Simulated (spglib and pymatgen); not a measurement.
Space group P4₂/nmc, origin choice 1 (No. 137); a = b = 5.336 Å, c = 7.445 Å, α = β = γ = 90.00°

```csv
atom,site,symmetry,x,y,z
Er,2a,-4m2,0.0000,0.0000,0.0000
B,8g,.m.,0.3314,0.0000,0.3512
Rh,8g,.m.,0.0000,0.2486,0.3544
```

Q: How many optical modes are there at Γ, of which symmetry, and which show in IR and Raman spectra?

A: Point group 4/mmm, 18 atoms in the primitive cell, 54 modes. Γ = 4A1g + 2A2g + 5B1g + 2B2g + 7Eg + 2A1u + 5A2u + 2B1u + 4B2u + 7Eu. Acoustic: A2u + Eu. IR active: 4A2u + 6Eu. Raman active: 4A1g + 5B1g + 2B2g + 7Eg. Silent: 2A2g + 2A1u + 2B1u + 4B2u. (Labels as in phonopy's character tables, standard setting.)

Q: State what symmetry allows for the dielectric, piezoelectric and elastic tensors.

A: 
* **Point group**: 4/mmm
* **Centre of inversion**: yes
* **Chiral (Sohncke) group**: no
* **Spontaneous polarisation**: forbidden
* **Dielectric tensor**: 2 independent; non-zero ε11, ε22, ε33
* **Piezoelectric tensor**: all zero
* **Elastic tensor**: 6 independent; non-zero C11, C12, C13, C22, C23, C33, C44, C55, C66

(Cartesian frame: a along x, b in the xy plane; Voigt indices.)

The structure is the DFT-relaxed one (GGA, GGA+U or r2SCAN) of Materials Project entry mp-8408. Worked out with spglib and pymatgen to 0.01 Å.
